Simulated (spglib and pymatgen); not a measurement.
Space group P6/mmm (No. 191); a = b = 5.586 Å, c = 3.052 Å, α = β = 90.00°, γ = 120.00°

```tsv
atom	site	symmetry	x	y	z
Pr	1a	6/mmm	0.0000	0.0000	0.0000
B	2c	-6m2	0.3333	0.6667	0.0000
Ru	3g	mmm	0.5000	0.5000	0.5000
```

Problem. Decompose the zone-centre vibrations into irreducible representations and say which are IR or Raman active.

Solution. Point group 6/mmm, 6 atoms in the primitive cell, 18 modes. Γ = B1g + E2g + 3A2u + B1u + B2u + 4E1u + E2u. Acoustic: A2u + E1u. IR active: 2A2u + 3E1u. Raman active: E2g. Silent: B1g + B1u + B2u + E2u. (Labels as in phonopy's character tables, standard setting.)

The structure is the DFT-relaxed one (GGA, GGA+U or r2SCAN) of Materials Project entry mp-5939. Analysis: spglib and pymatgen, 0.01 Å.
